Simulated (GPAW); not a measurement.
**How the plane-wave cutoff moves the magnetism of 1 ML Cr on Ir(001), 2 substrate layers**

Wanted: the cheapest choice of the plane-wave cutoff that holds the magnetic results of 1 ML Cr on Ir(001), 2 substrate layers.

Main program and level: GPAW 26.7.0; revPBE; plane waves with GPAW's PAW setups, scalar-relativistic.

This is a report of a sequence of runs, with most program output left out.

## Step 1: Starting point

The cell holds 3 atoms: 2 Ir and 1 Cr. Cell: a = 2.709 Å, b = 2.709 Å, c = 17.724 Å, α = 90.0°, β = 90.0°, γ = 90.0°. pseudomorphic film on the substrate's lattice, hard-sphere layer spacings, unrelaxed, 14 A of vacuum. Vacuum lies along c.

## Step 2: Rung 1 (250 eV), start ferro +

The ladder starts at a low cutoff and climbs, to see from where on the results stand still.

Input file order1.py:

```python
import json
import numpy as np
from ase import Atoms
from ase.parallel import paropen, parprint
from gpaw import GPAW

atoms = Atoms(['Ir', 'Ir', 'Cr'],
    cell=[[2.709068, 0.0, 0.0],
         [0.0, 2.709068, 0.0],
         [0.0, 0.0, 17.724258]],
    scaled_positions=[[0.0, 0.0, 0.394939],
         [0.5, 0.5, 0.503017],
         [0.0, 0.0, 0.605061]],
    pbc=True,
    magmoms=[0.0, 0.0, 2.5])
atoms.calc = GPAW(mode={'name': 'pw', 'ecut': 250},
    xc='revPBE',
    kpts={'size': (10, 10, 1), 'gamma': True},
    occupations={'name': 'fermi-dirac', 'width': 0.05},
    convergence={'density': 1e-05, 'energy': 1e-05},
    maxiter=200,
    symmetry={'tolerance': 1e-4},
    txt='order1.txt')
e = atoms.get_potential_energy(force_consistent=True)
res = {'free_energy': e, 'energy_sigma0': atoms.get_potential_energy(), 'fermi_energy': atoms.calc.get_fermi_level()}
res['moments'] = atoms.get_magnetic_moments().tolist()
res['total'] = atoms.get_magnetic_moment()
parprint('site moments (muB):', np.round(res['moments'], 3))
parprint(f"total moment: {res['total']:.3f} muB")
parprint(f'free energy: {e:.6f} eV')
atoms.calc.write('order1.gpw')
with paropen('results.json', 'w') as f:
    json.dump(res, f)
```

Run with:

```bash
$ OMP_NUM_THREADS=1 mpirun -n 2 gpaw python order1.py > order1.log
```

Elapsed: 61 s, on 2 MPI ranks of Arm Neoverse N1, shared host; peak memory 0.35 GiB.

Spin moment in the augmentation sphere by atom:

| atom | spin moment in the augmentation sphere (μB) |
| --- | --- |
| Ir1 | 0.02 |
| Ir2 | -0.04 |
| Cr3 | 3.10 |

This step gave:

```
magnetization : 3.822 μB
final state   : ferromagnetic
```

After 31 cycles the largest moment stands at 3.10 μB.

## Step 3: Rung 1 (250 eV), start antiferro q=(0,1/2,0) +-

The second start gives the energy difference between the two end states, the quantity that is followed up the ladder. Its q is in fractions of the reciprocal vectors of the first run's cell.

Input file order2.py:

```python
import json
import numpy as np
from ase import Atoms
from ase.parallel import paropen, parprint
from gpaw import GPAW

atoms = Atoms(['Ir', 'Ir', 'Ir', 'Ir', 'Cr', 'Cr'],
    cell=[[2.709068, 0.0, 0.0],
         [0.0, 5.418136, 0.0],
         [0.0, 0.0, 17.724258]],
    scaled_positions=[[0.0, 0.0, 0.394939],
         [0.0, 0.5, 0.394939],
         [0.5, 0.25, 0.503017],
         [0.5, 0.75, 0.503017],
         [0.0, 0.0, 0.605061],
         [0.0, 0.5, 0.605061]],
    pbc=True,
    magmoms=[0.0, 0.0, 0.0, 0.0, 2.5, -2.5])
atoms.calc = GPAW(mode={'name': 'pw', 'ecut': 250},
    xc='revPBE',
    kpts={'size': (10, 5, 1), 'gamma': True},
    occupations={'name': 'fermi-dirac', 'width': 0.05},
    convergence={'density': 1e-05, 'energy': 1e-05},
    maxiter=200,
    symmetry={'tolerance': 1e-4},
    txt='order2.txt')
e = atoms.get_potential_energy(force_consistent=True)
res = {'free_energy': e, 'energy_sigma0': atoms.get_potential_energy(), 'fermi_energy': atoms.calc.get_fermi_level()}
res['moments'] = atoms.get_magnetic_moments().tolist()
res['total'] = atoms.get_magnetic_moment()
parprint('site moments (muB):', np.round(res['moments'], 3))
parprint(f"total moment: {res['total']:.3f} muB")
parprint(f'free energy: {e:.6f} eV')
atoms.calc.write('order2.gpw')
with paropen('results.json', 'w') as f:
    json.dump(res, f)
```

Run with:

```bash
$ OMP_NUM_THREADS=1 mpirun -n 2 gpaw python order2.py > order2.log
```

Wall time 2.6 min (2 MPI ranks); peak memory 0.45 GiB.

Spin moment in the augmentation sphere by atom:

| atom | spin moment in the augmentation sphere (μB) |
| --- | --- |
| Ir1 | 0.29 |
| Ir2 | -0.29 |
| Ir3 | 0.00 |
| Ir4 | 0.00 |
| Cr5 | 2.94 |
| Cr6 | -2.94 |

This step gave:

```
magnetization : 0 μB
final state   : antiferromagnetic
```

This start lies -166.7 meV a seeded atom from the first; its largest moment is 2.94 μB.

## Step 4: Rung 2 (325 eV), start ferro +

order1.py is the script of step 2 with these lines changed:

```diff
@@ -15,3 +15,3 @@
     magmoms=[0.0, 0.0, 2.5])
-atoms.calc = GPAW(mode={'name': 'pw', 'ecut': 250},
+atoms.calc = GPAW(mode={'name': 'pw', 'ecut': 325},
     xc='revPBE',
```

Run with:

```bash
$ OMP_NUM_THREADS=1 mpirun -n 2 gpaw python order1.py > order1.log
```

The job ended after 82 s (2 MPI ranks; peak memory 0.39 GiB).

This step gave:

```
magnetization  : 3.832 μB
final state    : ferromagnetic
largest moment : 3.120 μB
```

The largest moment moves by +0.02 μB from rung 1, at 1.3 times its CPU time.

## Step 5: Rung 2 (325 eV), start antiferro q=(0,1/2,0) +-

order2.py is the script of step 3 with these lines changed:

```diff
@@ -18,3 +18,3 @@
     magmoms=[0.0, 0.0, 0.0, 0.0, 2.5, -2.5])
-atoms.calc = GPAW(mode={'name': 'pw', 'ecut': 250},
+atoms.calc = GPAW(mode={'name': 'pw', 'ecut': 325},
     xc='revPBE',
```

Run with:

```bash
$ OMP_NUM_THREADS=1 mpirun -n 2 gpaw python order2.py > order2.log
```

It took 4 min on 2 MPI ranks; peak memory 0.54 GiB; 8 min of CPU time.

This step gave:

| Item | Value |
| --- | --- |
| magnetization | 0 μB |
| final state | antiferromagnetic |
| largest moment | 2.954 μB |

This start lies -164.0 meV a seeded atom from the first, a change of +2.8 meV since rung 1; its largest moment is 2.95 μB.

## Step 6: Rung 3 (400 eV), start ferro +

order1.py is the script of step 4 with these lines changed:

```diff
@@ -15,3 +15,3 @@
     magmoms=[0.0, 0.0, 2.5])
-atoms.calc = GPAW(mode={'name': 'pw', 'ecut': 325},
+atoms.calc = GPAW(mode={'name': 'pw', 'ecut': 400},
     xc='revPBE',
```

Run with:

```bash
$ OMP_NUM_THREADS=1 mpirun -n 2 gpaw python order1.py > order1.log
```

Wall time 1.9 min (2 MPI ranks); peak memory 0.44 GiB.

This step gave:

```yaml
magnetization: 3.834 μB
final_state: ferromagnetic
largest_moment: 3.129 μB
```

The largest moment moves by +0.01 μB from rung 2, at 1.4 times its CPU time.

## Step 7: Rung 3 (400 eV), start antiferro q=(0,1/2,0) +-

order2.py is the script of step 5 with these lines changed:

```diff
@@ -18,3 +18,3 @@
     magmoms=[0.0, 0.0, 0.0, 0.0, 2.5, -2.5])
-atoms.calc = GPAW(mode={'name': 'pw', 'ecut': 325},
+atoms.calc = GPAW(mode={'name': 'pw', 'ecut': 400},
     xc='revPBE',
```

Run with:

```bash
$ OMP_NUM_THREADS=1 mpirun -n 2 gpaw python order2.py > order2.log
```

The job ended after 5.2 min (2 MPI ranks; peak memory 0.63 GiB).

This step gave:

```yaml
magnetization: 0 μB
final_state: antiferromagnetic
largest_moment: 2.964 μB
```

This start lies -164.4 meV a seeded atom from the first, a change of -0.4 meV since rung 2; its largest moment is 2.96 μB.

## Step 8: Rung 4 (500 eV), start ferro +

order1.py is the script of step 6 with these lines changed:

```diff
@@ -15,3 +15,3 @@
     magmoms=[0.0, 0.0, 2.5])
-atoms.calc = GPAW(mode={'name': 'pw', 'ecut': 400},
+atoms.calc = GPAW(mode={'name': 'pw', 'ecut': 500},
     xc='revPBE',
```

Run with:

```bash
$ OMP_NUM_THREADS=1 mpirun -n 2 gpaw python order1.py > order1.log
```

Elapsed: 2.2 min, on 2 MPI ranks; peak memory 0.48 GiB.

Read from the output:

```
magnetization  : 3.836 μB
final state    : ferromagnetic
largest moment : 3.130 μB
```

The largest moment is that of rung 3, at 1.2 times its CPU time.

## Step 9: Rung 4 (500 eV), start antiferro q=(0,1/2,0) +-

order2.py is the script of step 7 with these lines changed:

```diff
@@ -18,3 +18,3 @@
     magmoms=[0.0, 0.0, 0.0, 0.0, 2.5, -2.5])
-atoms.calc = GPAW(mode={'name': 'pw', 'ecut': 400},
+atoms.calc = GPAW(mode={'name': 'pw', 'ecut': 500},
     xc='revPBE',
```

Run with:

```bash
$ OMP_NUM_THREADS=1 mpirun -n 2 gpaw python order2.py > order2.log
```

Run time: 6.9 min. Hardware: 2 MPI ranks; peak memory 0.74 GiB; 14 min of CPU time.

Numbers from this step:

```
magnetization  : 0 μB
final state    : antiferromagnetic
largest moment : 2.965 μB
```

This start lies -164.4 meV a seeded atom from the first, a change of -0.0 meV since rung 3; its largest moment is 2.97 μB.

## Step 10: Rung 5 (650 eV), start ferro +

order1.py is the script of step 8 with these lines changed:

```diff
@@ -15,3 +15,3 @@
     magmoms=[0.0, 0.0, 2.5])
-atoms.calc = GPAW(mode={'name': 'pw', 'ecut': 500},
+atoms.calc = GPAW(mode={'name': 'pw', 'ecut': 650},
     xc='revPBE',
```

Run with:

```bash
$ OMP_NUM_THREADS=1 mpirun -n 2 gpaw python order1.py > order1.log
```

It took 3 min on 2 MPI ranks; peak memory 0.57 GiB.

This step gave:

* magnetization: 3.837 μB
* final state: ferromagnetic
* largest moment: 3.133 μB

The largest moment is that of rung 4, at 1.4 times its CPU time.

## Step 11: Rung 5 (650 eV), start antiferro q=(0,1/2,0) +-

order2.py is the script of step 9 with these lines changed:

```diff
@@ -18,3 +18,3 @@
     magmoms=[0.0, 0.0, 0.0, 0.0, 2.5, -2.5])
-atoms.calc = GPAW(mode={'name': 'pw', 'ecut': 500},
+atoms.calc = GPAW(mode={'name': 'pw', 'ecut': 650},
     xc='revPBE',
```

Run with:

```bash
$ OMP_NUM_THREADS=1 mpirun -n 2 gpaw python order2.py > order2.log
```

It took 8.8 min on 2 MPI ranks; peak memory 0.96 GiB; 18 min of CPU time.

Numbers from this step:

```
magnetization  : 0 μB
final state    : antiferromagnetic
largest moment : 2.968 μB
```

This start lies -164.3 meV a seeded atom from the first, a change of +0.1 meV since rung 4; its largest moment is 2.97 μB.

## Step 12: Rung 6 (800 eV), start ferro +

order1.py is the script of step 10 with these lines changed:

```diff
@@ -15,3 +15,3 @@
     magmoms=[0.0, 0.0, 2.5])
-atoms.calc = GPAW(mode={'name': 'pw', 'ecut': 650},
+atoms.calc = GPAW(mode={'name': 'pw', 'ecut': 800},
     xc='revPBE',
```

Run with:

```bash
$ OMP_NUM_THREADS=1 mpirun -n 2 gpaw python order1.py > order1.log
```

Run time: 5.8 min. Hardware: 2 MPI ranks; peak memory 0.68 GiB.

Read from the output:

```yaml
magnetization: 3.838 μB
final_state: ferromagnetic
largest_moment: 3.135 μB
```

The largest moment is that of rung 5, at 1.9 times its CPU time.

## Step 13: Rung 6 (800 eV), start antiferro q=(0,1/2,0) +-

order2.py is the script of step 11 with these lines changed:

```diff
@@ -18,3 +18,3 @@
     magmoms=[0.0, 0.0, 0.0, 0.0, 2.5, -2.5])
-atoms.calc = GPAW(mode={'name': 'pw', 'ecut': 650},
+atoms.calc = GPAW(mode={'name': 'pw', 'ecut': 800},
     xc='revPBE',
```

Run with:

```bash
$ OMP_NUM_THREADS=1 mpirun -n 2 gpaw python order2.py > order2.log
```

It took 15 min on 2 MPI ranks; peak memory 1.2 GiB.

Numbers from this step:

| Item | Value |
| --- | --- |
| magnetization | 0 μB |
| final state | antiferromagnetic |
| largest moment | 2.970 μB |

This start lies -164.2 meV a seeded atom from the first, a change of +0.2 meV since rung 5; its largest moment is 2.97 μB.

## Step 14: An attempt with other settings

An input with a fault is tried, to see how the program answers.

Input file run.py:

```python
import json
import numpy as np
from ase import Atoms
from ase.parallel import paropen, parprint
from gpaw import GPAW

atoms = Atoms(['Ir', 'Ir', 'Cr'],
    cell=[[2.709068, 0.0, 0.0],
         [0.0, 2.709068, 0.0],
         [0.0, 0.0, 17.724258]],
    scaled_positions=[[0.0, 0.0, 0.394939],
         [0.5, 0.5, 0.503017],
         [0.0, 0.0, 0.605061]],
    pbc=True,
    magmoms=[0.0, 0.0, 2.5])
atoms.calc = GPAW(mode={'name': 'pw', 'ecut': 550},
    xc='revPBE',
    kpts={'size': (10, 10, 1), 'gamma': True},
    occupations={'name': 'fermi-dirac', 'width': 0.05},
    convergence={'density': 1e-05, 'energy': 1e-05},
    maxiter=50,
    mixer={'name': 'pulay', 'beta': 0.002, 'nmaxold': 1, 'weight': 100},
    symmetry={'tolerance': 1e-4},
    txt='run.txt')
e = atoms.get_potential_energy(force_consistent=True)
res = {'free_energy': e, 'energy_sigma0': atoms.get_potential_energy(), 'fermi_energy': atoms.calc.get_fermi_level()}
res['moments'] = atoms.get_magnetic_moments().tolist()
res['total'] = atoms.get_magnetic_moment()
parprint('site moments (muB):', np.round(res['moments'], 3))
parprint(f"total moment: {res['total']:.3f} muB")
parprint(f'free energy: {e:.6f} eV')
atoms.calc.write('run.gpw')
with paropen('results.json', 'w') as f:
    json.dump(res, f)
```

Run with:

```bash
$ OMP_NUM_THREADS=1 mpirun -n 2 gpaw python run.py > run.log
```

The job ended after 4 min (2 MPI ranks; peak memory 0.48 GiB).

The run was cut off at its time limit.

The fault put into the input: mixing far too weak.

Each cycle moves so little that the limit comes first; a larger step or a mixer with history is the cure.

## Step 15: Side by side

Ladder, by row:

| rung | cutoff (eV) | state from the first start | state from the second start | second less first (meV a seeded atom) | moment, first (μB) | moment, second (μB) | CPU time (s) |
| --- | --- | --- | --- | --- | --- | --- | --- |
| 1 | 250 | ferromagnetic | antiferromagnetic | -166.7 | 3.102 | 2.937 | 432.5 |
| 2 | 325 | ferromagnetic | antiferromagnetic | -164 | 3.12 | 2.954 | 643 |
| 3 | 400 | ferromagnetic | antiferromagnetic | -164.4 | 3.129 | 2.964 | 852.4 |
| 4 | 500 | ferromagnetic | antiferromagnetic | -164.4 | 3.13 | 2.965 | 1091 |
| 5 | 650 | ferromagnetic | antiferromagnetic | -164.3 | 3.133 | 2.968 | 1417 |
| 6 | 800 | ferromagnetic | antiferromagnetic | -164.2 | 3.135 | 2.97 | 2453 |

## Step 16: Results

| Item | Value |
| --- | --- |
| range of the moment in the table, second start | 2.94 to 2.97 μB |
| range of CPU time | 7.2 min to 41 min |
| range of the energy difference | -167 to -164 meV a seeded atom |
| first rung from which all stay within 8.2 meV of the last | 1 |

**Reading.** From rung 1 on the result stays within 2.6 meV of the last rung, inside the margin of 8.2 meV set for it, at 18 % of the last rung's cost. The second start ends lower on every rung of the table; whether functional and cell give the true order is another question.

[Logs and program files are shortened in this print: banners, set-up blocks, solver, clock and traceback lines can be left out without a mark of their own.]

[Logs are printed without paths, hosts, clocks, repeated set-up lines and the standing remarks that a program may print on its own settings, such as how far it seeks lower states.]

[Hosts, paths, dates, database ids (printed as entryN), source tags and the programs' standing remarks are cut or masked in the printed files.]

[Where a cell is said to come from a database of computed structures, the database is the Materials Project.]
